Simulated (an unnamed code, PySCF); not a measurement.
AlH2, SMILES [AlH2-] (connectivity only; charge and spin as stated), charge -1, multiplicity 1.

The structure is a stationary point at B3LYP-D3(BJ)/def2-TZVPD.

Estimates of the vertical detachment energy (IE) of the anion in eV. Rows of orbital energies are one-electron estimates, which approximate functionals can put far too low.

```tsv
level	IE
−ε(HOMO), −ε(LUMO), B3LYP/def2-TZVPD (PySCF)	-0.72
−ε(HOMO), −ε(LUMO), M06-2X/def2-TZVPD (PySCF)	0.15
−ε(HOMO), −ε(LUMO), PBE/def2-TZVPD (PySCF)	-1.34
EOM-CCSD/aug-cc-pVDZ (PySCF)	1.34
ADC(2)/aug-cc-pVDZ (PySCF)	1.12
ΔSCF, PBE0/def2-TZVPD (unnamed code), final states of multiplicity 2	1.22
ΔSCF, PBE/def2-TZVPD (unnamed code), final states of multiplicity 2	1.23
```

### Question
What vertical singlet–triplet gap does ΔSCF give with PBE0/def2-TZVPD (unnamed code) and with PBE/def2-TZVPD (unnamed code)? (The exact figures need the calculation; the answer reports its results.)

### Answer
0.77 and 0.80 eV (triplet above singlet where positive).

### Question
Beyond the first one, list the lowest photoelectron lines from ADC(2)/aug-cc-pVDZ (PySCF 2.14.0) with their pole strengths (two spins summed). (An estimate is asked for; the answer gives what the named calculation found.)

### Answer
4.24 eV (1.76), 7.49 eV (1.38).
